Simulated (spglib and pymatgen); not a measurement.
Simulated powder pattern, Co Kα, λ = 1.79026 Å (kinematic, ideal powder, no thermal factors, no anomalous dispersion; the 14 strongest lines at most, above 1 %, up to 2θ = 90°):

| 2θ (°) | I/Imax (%) |
|---|---|
| 28.55 | 2.5 |
| 33.02 | 100 |
| 33.24 | 48 |
| 38.12 | 1.0 |
| 47.39 | 37 |
| 47.55 | 72 |
| 59.11 | 38 |
| 69.26 | 12 |
| 69.78 | 5.6 |
| 78.89 | 17 |
| 79.02 | 17 |
| 79.39 | 16 |
| 88.34 | 27 |
| 88.70 | 13 |

### Question
Pick the candidate that matches the pattern.
A. FeSbAs, Pmn2₁ (No. 31), a = 3.0510 Å, b = 5.5633 Å, c = 6.2673 Å, α = β = γ = 90.00°
B. Ce5Sb4As, I4/mmm (No. 139), a = b = 4.4551 Å, c = 31.2971 Å, α = β = γ = 90.00°
C. Ce2SbAu3, Pmm2 (No. 25), a = 3.5970 Å, b = 4.7977 Å, c = 8.4400 Å, α = β = γ = 90.00°
D. Sb2AsS2, C2/m (No. 12), a = 11.0198 Å, b = 4.0059 Å, c = 12.5773 Å, α = γ = 90.00°, β = 114.11°

### Answer
B, Ce5Sb4As, I4/mmm (No. 139), a = b = 4.4551 Å, c = 31.2971 Å, α = β = γ = 90.00°

Other candidates: FeSbAs, DFT-relaxed, Materials Project mp-988996; Ce2SbAu3, DFT-relaxed, Materials Project mp-1226895; Sb2AsS2, DFT-relaxed, Materials Project mp-1209066.

Structure: Materials Project mp-1226992, relaxed with DFT. By spglib and pymatgen, symprec 0.01 Å.
